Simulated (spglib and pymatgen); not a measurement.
Simulated powder pattern, Cu Kα1, λ = 1.54056 Å (kinematic, ideal powder, no thermal factors, no anomalous dispersion; the 14 strongest lines at most, above 1 %, up to 2θ = 90°):

```
2θ (°)  I/Imax (%)
------  ----------
14.08           24
19.09           57
25.50          100
25.90           47
25.93           38
26.87           29
28.26           47
29.60           23
30.48           19
38.73           36
42.05           31
44.62           20
48.38           19
57.95           18
```

**Question.** Which structure gives this pattern?
(A) Rb3IrF6, Fm-3m (No. 225), a = b = c = 9.3333 Å, α = β = γ = 90.00°
(B) Rb2BiF5, Pnma (No. 62), a = 8.1981 Å, b = 6.3100 Å, c = 12.5684 Å, α = β = γ = 90.00°
(C) TlBiF4, P4/mmm (No. 123), a = b = 3.9766 Å, c = 6.6144 Å, α = β = γ = 90.00°
(D) Rb3GdF6, Fm-3m (No. 225), a = b = c = 9.6330 Å, α = β = γ = 90.00°

**Answer.** B, Rb2BiF5, Pnma (No. 62), a = 8.1981 Å, b = 6.3100 Å, c = 12.5684 Å, α = β = γ = 90.00°

Other candidates: TlBiF4, DFT-relaxed, Materials Project mp-1216550; Rb3IrF6, DFT-relaxed, Materials Project mp-1113831; Rb3GdF6, DFT-relaxed, Materials Project mp-1205532.

Coordinates from mp-1209655 of the Materials Project (computed, not measured). Analysis: spglib and pymatgen, 0.01 Å.
